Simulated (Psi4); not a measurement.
ethyl acetate (C4H8O2), singlet, at a GFN2-xTB geometry; CCSD(T)/STO-3G in Psi4.

Here is a job for Psi4.
```
memory 2 GB

molecule mol {
0 1
  C     2.151417   -0.655067   -0.064808
  C     1.356851    0.627160   -0.266581
  O     0.028895    0.354219   -0.717358
  C    -0.882263    0.045458    0.212175
  C    -2.213346   -0.258764   -0.424397
  O    -0.656870    0.015127    1.392600
  H     1.699878   -1.250119    0.725208
  H     2.166324   -1.237482   -0.982999
  H     3.171239   -0.410888    0.218209
  H     1.302802    1.189785    0.671261
  H     1.799993    1.246912   -1.048785
  H    -3.014507    0.029077    0.249836
  H    -2.275982   -1.331643   -0.597662
  H    -2.301905    0.256870   -1.375344
}

set basis sto-3g
set reference rhf
set freeze_core true
set mp2_type conv
set scf_type pk
set puream true
set d_convergence 1e-8

energy('ccsd(t)')
print_variables()
```

Question: What does Psi4 print? Leave out banner, timings and long lists.

Answer: 
```
   => Loading Basis Set <=

    Name: STO-3G
    Role: ORBITAL
    Keyword: BASIS

         ---------------------------------------------------------
                                   SCF
               by Justin Turney, Rob Parrish, Andy Simmonett
                          and Daniel G. A. Smith
                              RHF Reference
         ---------------------------------------------------------

  ==> Geometry <==

    Molecular point group: c1
    Full point group: C1

    Geometry (in Angstrom), charge = 0, multiplicity = 1:

       Center              X                  Y                   Z               Mass
    ------------   -----------------  -----------------  -----------------  -----------------
         C            2.180089912001    -0.672032092291    -0.088885500428    12.000000000000
         C            1.385523912001     0.610194907709    -0.290658500428    12.000000000000
         O            0.057567912001     0.337253907709    -0.741435500428    15.994914619570
         C           -0.853590087999     0.028492907709     0.188097499572    12.000000000000
         C           -2.184673087999    -0.275729092291    -0.448474500428    12.000000000000
         O           -0.628197087999    -0.001838092291     1.368522499572    15.994914619570
         H            1.728550912001    -1.267084092291     0.701130499572     1.007825032230
         H            2.194996912001    -1.254447092291    -1.007076500428     1.007825032230
         H            3.199911912001    -0.427853092291     0.194131499572     1.007825032230
         H            1.331474912001     1.172819907709     0.647183499572     1.007825032230
         H            1.828665912001     1.229946907709    -1.072862500428     1.007825032230
         H           -2.985834087999     0.012111907709     0.225758499572     1.007825032230
         H           -2.247309087999    -1.348608092291    -0.621739500428     1.007825032230
         H           -2.273232087999     0.239904907709    -1.399421500428     1.007825032230

  Running in c1 symmetry.

  Rotational constants: A =      0.24617  B =      0.07805  C =      0.06914 [cm^-1]
  Rotational constants: A =   7380.06734  B =   2339.79346  C =   2072.76169 [MHz]
  Nuclear repulsion =  248.004440247264370

  Charge       = 0
  Multiplicity = 1
  Electrons    = 48
  Nalpha       = 24
  Nbeta        = 24

  ==> Algorithm <==

  SCF Algorithm Type is PK.
  DIIS enabled.
  MOM disabled.
  Fractional occupation disabled.
  Guess Type is SAD.
  Energy threshold   = 1.00e-08
  Density threshold  = 1.00e-08
  Integral threshold = 1.00e-12

  ==> Primary Basis <==

  Basis Set: STO-3G
    Blend: STO-3G
    Number of shells: 26
    Number of basis functions: 38
    Number of Cartesian functions: 38
    Spherical Harmonics?: true
    Max angular momentum: 1

  ==> Integral Setup <==

  Using in-core PK algorithm.
   Calculation information:
      Number of atoms:                  14
      Number of AO shells:              26
      Number of primitives:             78
      Number of atomic orbitals:        38
      Number of basis functions:        38

      Integral cutoff                 1.00e-12
      Number of threads:                 1

  Performing in-core PK
  Using 549822 doubles for integral storage.
  We computed 57812 shell quartets total.
  Whereas there are 61776 unique shell quartets.

  ==> DiskJK: Disk-Based J/K Matrices <==

    J tasked:                  Yes
    K tasked:                  Yes
    wK tasked:                  No
    Schwarz Cutoff:          1E-12

  Minimum eigenvalue in the overlap matrix is 2.0927827102E-01.
  Reciprocal condition number of the overlap matrix is 8.5802007365E-02.
    Using symmetric orthogonalization.

  ==> Pre-Iterations <==

  SCF Guess: Superposition of Atomic Densities via on-the-fly atomic UHF (no occupation information).

   -------------------------
    Irrep   Nso     Nmo
   -------------------------
     A         38      38
[...]
  @RHF Final Energy:  -301.96802470089182
    Total Energy =                       -301.9680247008918172
[...]
     5        -0.374469797743867    8.182e-04    0.011064    0.050494    0.050494    0.204926
     6        -0.374440692078771    2.223e-04    0.011077    0.050573    0.050573    0.204967
     7        -0.374437138254861    7.485e-05    0.011081    0.050608    0.050608    0.204973
     8        -0.374437327358621    2.878e-05    0.011083    0.050622    0.050622    0.204975
     9        -0.374437199630509    8.889e-06    0.011083    0.050625    0.050625    0.204973
    10        -0.374437026363294    4.576e-06    0.011083    0.050626    0.050626    0.204971
    11        -0.374437047107750    2.144e-06    0.011083    0.050626    0.050626    0.204971
    12        -0.374437031311192    1.030e-06    0.011083    0.050626    0.050626    0.204971
    13        -0.374437089768962    5.093e-07    0.011083    0.050626    0.050626    0.204971
    14        -0.374437098499506    2.150e-07    0.011083    0.050626    0.050626    0.204971
    15        -0.374437093533421    7.393e-08    0.011083    0.050626    0.050626    0.204971

    Iterations converged.

    Largest TIA Amplitudes:
             14   0        -0.0366707449
              7   0        -0.0220267824
              8   0        -0.0181115492
             16  12        -0.0162137761
             16  11         0.0140041870
             15   1         0.0139498550
             16   4         0.0128576064
             11   0        -0.0123264665
             16   1         0.0111827231
             16   3        -0.0107699469

    Largest TIjAb Amplitudes:
     17  17   0   0        -0.0961034186
     14  17   0   0         0.0555493936
     17  14   0   0         0.0555493936
     14  14   0   0        -0.0544915448
     16  17   0   0        -0.0333719256
     17  16   0   0        -0.0333719256
     13  13   2   2        -0.0314970726
     15  15   1   1        -0.0276424504
      7  14   0   0        -0.0264701115
     14   7   0   0        -0.0264701115

    SCF energy       (wfn)                    = -301.968024700891817
    Reference energy (file100)                = -301.968024700891647

    Opposite-spin MP2 correlation energy      =   -0.255061637872697
    Same-spin MP2 correlation energy          =   -0.048181256698966
    Singles MP2 correlation energy            =   -0.000000000000000
    MP2 correlation energy                    =   -0.303242894571663
      * MP2 total energy                      = -302.271267595463314

    Opposite-spin CCSD correlation energy     =   -0.333212873222965
    Same-spin CCSD correlation energy         =   -0.041224220310456
    Singles CCSD correlation energy           =    0.000000000000000
    CCSD correlation energy                   =   -0.374437093533421
      * CCSD total energy                     = -302.342461794425049

            **************************
            *                        *
            *        CCTRIPLES       *
            *                        *
            **************************

    Wave function   =    CCSD_T
    Reference wfn   =      RHF

    Nuclear Rep. energy (wfn)                =  248.004440247264370
    SCF energy          (wfn)                = -301.968024700891817
    Reference energy    (file100)            = -301.968024700891647
    CCSD energy         (file100)            =   -0.374437093533421
    Total CCSD energy   (file100)            = -302.342461794425049

    Number of ijk index combinations:             1140
    Approx. words needed per explicit thread:           10976
    Number of threads for explicit ijk threading:    1

    MKL num_threads set to 1 for explicit threading.

    (T) energy                                =   -0.008411120448158
      * CCSD(T) total energy                  = -302.350872914873207

  Variable Map:
  ----------------------------------------------------------------------------
[...]
  Array Variable Map:
  ----------------------------------------------------------------------------
[...]
[...]
```
